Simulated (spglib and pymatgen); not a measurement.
Sc$_{6}$Ni$_{16}$Ge$_{7}$ structure problem

Data:

```cif
data_Ge7Ni16Sc6
_chemical_formula_sum 'Sc6 Ni16 Ge7'
_space_group_name_H-M_alt 'P 1'
_space_group_IT_number 1
_cell_length_a 8.22426
_cell_length_b 8.22426
_cell_length_c 8.22426
_cell_angle_alpha 60.000
_cell_angle_beta 60.000
_cell_angle_gamma 60.000
loop_
_space_group_symop_operation_xyz
  'x, y, z'
loop_
_atom_site_label
_atom_site_type_symbol
_atom_site_fract_x
_atom_site_fract_y
_atom_site_fract_z
_atom_site_occupancy
Sc1 Sc 0.20713 0.79287 0.79287 1
Sc2 Sc 0.79287 0.20713 0.20713 1
Sc3 Sc 0.79287 0.20713 0.79287 1
Sc4 Sc 0.20713 0.79287 0.20713 1
Sc5 Sc 0.79287 0.79287 0.20713 1
Sc6 Sc 0.20713 0.20713 0.79287 1
Ni1 Ni 0.38053 0.38053 0.38053 1
Ni2 Ni 0.61947 0.61947 0.61947 1
Ni3 Ni 0.14159 0.61947 0.61947 1
Ni4 Ni 0.85841 0.38053 0.38053 1
Ni5 Ni 0.38053 0.38053 0.85841 1
Ni6 Ni 0.61947 0.61947 0.14159 1
Ni7 Ni 0.61947 0.14159 0.61947 1
Ni8 Ni 0.38053 0.85841 0.38053 1
Ni9 Ni 0.50721 0.83093 0.83093 1
Ni10 Ni 0.49279 0.16907 0.16907 1
Ni11 Ni 0.16907 0.16907 0.49279 1
Ni12 Ni 0.83093 0.83093 0.50721 1
Ni13 Ni 0.83093 0.50721 0.83093 1
Ni14 Ni 0.16907 0.49279 0.16907 1
Ni15 Ni 0.16907 0.16907 0.16907 1
Ni16 Ni 0.83093 0.83093 0.83093 1
Ge1 Ge 0.00000 0.00000 0.50000 1
Ge2 Ge 0.50000 0.50000 0.00000 1
Ge3 Ge 0.50000 0.00000 0.00000 1
Ge4 Ge 0.00000 0.50000 0.50000 1
Ge5 Ge 0.00000 0.50000 0.00000 1
Ge6 Ge 0.50000 0.00000 0.50000 1
Ge7 Ge 0.50000 0.50000 0.50000 1
```

Q: What is the symmetry of this crystal? Give space group, standard cell and sites.

A: Cubic, point group m-3m, Pearson symbol cF116; the primitive cell holds 29 atoms. Sites, in one of the equivalent choices of origin:

Space group Fm-3m (No. 225); a = 11.631 Å, b = 11.631 Å, c = 11.631 Å, α = 90.00°, β = 90.00°, γ = 90.00°

```csv
atom,site,symmetry,x,y,z
Sc,24e,4m.m,0.0000,0.0000,0.2071
Ni,32f,.3m,0.3805,0.3805,0.3805
Ni,32f,.3m,0.1691,0.1691,0.1691
Ge,24d,m.mm,0.0000,0.2500,0.2500
Ge,4b,m-3m,0.5000,0.5000,0.5000
```

Structure: Materials Project mp-570547, relaxed with DFT. (spglib and pymatgen; tolerance 0.01 Å.)
